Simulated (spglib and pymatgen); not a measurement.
Space group Cm (No. 8); a = 9.820 Å, b = 4.079 Å, c = 6.456 Å, α = 90.00°, β = 130.91°, γ = 90.00°

| atom | site | symmetry | x | y | z |
|---|---|---|---|---|---|
| Hf | 2a | m | 0.0445 | 0.5000 | 0.8016 |
| Hf | 2a | m | 0.4522 | 0.0000 | 0.2046 |
| Ga | 2a | m | 0.3517 | 0.5000 | 0.3878 |
| Ga | 2a | m | 0.3268 | 0.5000 | 0.7906 |
| Ga | 2a | m | 0.1592 | 0.0000 | 0.2055 |
| Cu | 2a | m | 0.1656 | 0.0000 | 0.6100 |

**Question.** Describe the stacking of atomic layers parallel to (100) and the surface mesh of an ideal cut.

**Answer.** Surface mesh 4.079 Å × 6.456 Å, angle 90.0°, area 26.33 Å². The stacking repeats (up to a lateral shift) every 3.711 Å. Layers (atoms within 0.1 Å grouped), per mesh:

```json
[
 {"layer": "1", "height (Å)": "0.00", "atoms": "Ga", "gap to next (Å)": "0.19"},
 {"layer": "2", "height (Å)": "0.19", "atoms": "Ga", "gap to next (Å)": "0.75"},
 {"layer": "3", "height (Å)": "0.93", "atoms": "Hf", "gap to next (Å)": "0.68"},
 {"layer": "4", "height (Å)": "1.62", "atoms": "Hf", "gap to next (Å)": "0.87"},
 {"layer": "5", "height (Å)": "2.49", "atoms": "Ga Cu", "gap to next (Å)": "1.22"}
]
```

Structure: Materials Project mp-1223908, relaxed with DFT. Worked out with spglib and pymatgen to 0.01 Å.
